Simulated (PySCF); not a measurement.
Gas-phase reaction: 3 GaH2Cl + 3 HCl + 2 N2 ⇌ 3 GaCl2NH2 + NH3

Energies from PySCF, thermal terms from the rigid-rotor harmonic-oscillator model, ideal gas at 1 bar. † marks an energy on the PBE0/def2-TZVP geometry and frequencies. MP2 freezes the core. All species are closed-shell singlets. B3LYP is the form with VWN-RPA correlation. Ga: all electrons, no relativistic terms. GaH2Cl, GaCl2NH2: computed as isolated molecules; such fragments, hydroxides, amides, oligomers or adducts are transient or little studied in the gas. MP2 isn't extrapolated to the basis-set limit; its ΔH°(298 K) is -541.5 kJ in def2-SVP and -613.7 kJ in def2-TZVPP. The harmonic model lacks anharmonicity and excited electronic states, which grow with temperature; levels with a mode under 35 cm⁻¹ are left out. Soft modes under 120 cm⁻¹ make the harmonic entropy rough for GaCl2NH2.

```
level               ΔE electronic, kJ  ΔH°(298 K), kJ  ΔS°(298 K), J/K  ΔG°(1400 K), kJ
------------------  -----------------  --------------  ---------------  ---------------
B3LYP/def2-TZVP†                 -638            -535             -499              149
BLYP/def2-TZVP†                  -578            -475             -499              209
MP2/def2-TZVPP†                  -717            -614             -499               71
PBE/def2-TZVP†                   -684            -581             -499              104
PBE0/def2-QZVP†                  -739            -636             -499               48
r2SCAN/def2-TZVP†                -735            -632             -499               52
ωB97M-V/def2-TZVP†               -684            -581             -499              104
ωB97X-V/def2-TZVP†               -693            -590             -499               95
```
ΔH° is lowest at PBE0/def2-QZVP† and highest at BLYP/def2-TZVP†. No reference value is set beside these.
